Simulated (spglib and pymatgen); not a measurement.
```cif
data_C4Ce24Mg92
_chemical_formula_sum 'Ce24 Mg92 C4'
_space_group_name_H-M_alt 'Fm-3m'
_space_group_IT_number 225
_space_group_name_Hall '-F 4 2 3'
_cell_length_a 14.40510
_cell_length_b 14.40510
_cell_length_c 14.40510
_cell_angle_alpha 90.000
_cell_angle_beta 90.000
_cell_angle_gamma 90.000
loop_
_atom_site_label
_atom_site_type_symbol
_atom_site_symmetry_multiplicity
_atom_site_Wyckoff_symbol
_atom_site_fract_x
_atom_site_fract_y
_atom_site_fract_z
_atom_site_occupancy
Ce1 Ce 24 e 0.00000 0.00000 0.18229 1
Mg1 Mg 32 f 0.17223 0.17223 0.17223 1
Mg2 Mg 32 f 0.38002 0.38002 0.38002 1
Mg3 Mg 24 d 0.00000 0.25000 0.25000 1
Mg4 Mg 4 b 0.50000 0.50000 0.50000 1
C1 C 4 a 0.00000 0.00000 0.00000 1
```

Question: Compute the powder pattern for Cu Kα radiation (λ = 1.54184 Å).

Answer: Simulated powder pattern, Cu Kα, λ = 1.54184 Å (kinematic, ideal powder, no thermal factors, no anomalous dispersion; the 30 strongest lines at most, above 1 %, up to 2θ = 90°):

| 2θ (°) | I/Imax (%) | hkl |
|---|---|---|
| 10.64 | 51 | (111) |
| 12.29 | 24 | (200) |
| 21.37 | 22 | (222) |
| 24.72 | 14 | (400) |
| 26.98 | 39 | (331) |
| 30.40 | 36 | (422) |
| 32.29 | 100 | (511)+(333) |
| 35.24 | 25 | (440) |
| 37.46 | 31 | (600)+(442) |
| 39.57 | 3.3 | (620) |
| 44.94 | 17 | (551)+(711) |
| 45.40 | 11 | (640) |
| 48.54 | 5.3 | (731)+(553) |
| 51.96 | 14 | (733) |
| 54.02 | 33 | (822)+(660) |
| 55.22 | 17 | (751)+(555) |
| 55.62 | 4.2 | (662) |
| 58.75 | 17 | (842) |
| 64.35 | 23 | (933)+(755) |
| 67.23 | 3.8 | (773)+(951) |
| 67.58 | 7.0 | (666)+(10 2 2) |
| 72.82 | 5.3 | (11 1 1)+(775) |
| 75.88 | 8.2 | (882)+(10 4 4) |
| 77.23 | 4.2 | (10 6 0)+(866) |
| 78.24 | 3.9 | (973)+(11 3 3) |
| 79.91 | 6.4 | (884)+(12 0 0) |
| 80.91 | 8.5 | (11 5 1)+(777) |
| 85.21 | 4.0 | (12 4 0) |
| 88.83 | 14 | (11 5 5)+(993) |
| 89.15 | 4.9 | (10 6 6) |

The structure is the DFT-relaxed one (GGA, GGA+U or r2SCAN) of Materials Project entry mp-1192742. (spglib and pymatgen; tolerance 0.01 Å.)
